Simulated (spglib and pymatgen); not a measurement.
YScSi2O7 in C2

Space group C2 (No. 5); a = 6.7599 Å, b = 8.7900 Å, c = 4.7422 Å, α = 90.00°, β = 101.88°, γ = 90.00°

```tsv
atom	site	symmetry	x	y	z
Y	2a	2	0.0000	0.9989	0.0000
Sc	2a	2	0.0000	0.3847	0.0000
Si	4c	1	0.2795	0.1998	0.5882
O	4c	1	0.2534	0.8478	0.2127
O	2b	2	0.5000	0.2289	0.5000
O	4c	1	0.1152	0.1982	0.2823
O	4c	1	0.2177	0.5420	0.2232
```

Problem. Expand the sites to the full conventional cell.

Solution. 22 atoms, in fractional coordinates:

```
atom       x       y       z
----  ------  ------  ------
Y     0.0000  0.9989  0.0000
Y     0.5000  0.4989  0.0000
Sc    0.0000  0.3847  0.0000
Sc    0.5000  0.8847  0.0000
Si    0.2205  0.6998  0.4118
Si    0.2795  0.1998  0.5882
Si    0.7205  0.1998  0.4118
Si    0.7795  0.6998  0.5882
O     0.2466  0.3478  0.7873
O     0.2534  0.8478  0.2127
O     0.7466  0.8478  0.7873
O     0.7534  0.3478  0.2127
O     0.0000  0.7289  0.5000
O     0.5000  0.2289  0.5000
O     0.1152  0.1982  0.2823
O     0.3848  0.6982  0.7177
O     0.6152  0.6982  0.2823
O     0.8848  0.1982  0.7177
O     0.2177  0.5420  0.2232
O     0.2823  0.0420  0.7768
O     0.7177  0.0420  0.2232
O     0.7823  0.5420  0.7768
```

Structure: Materials Project mp-1207607, relaxed with DFT. By spglib and pymatgen, symprec 0.01 Å.
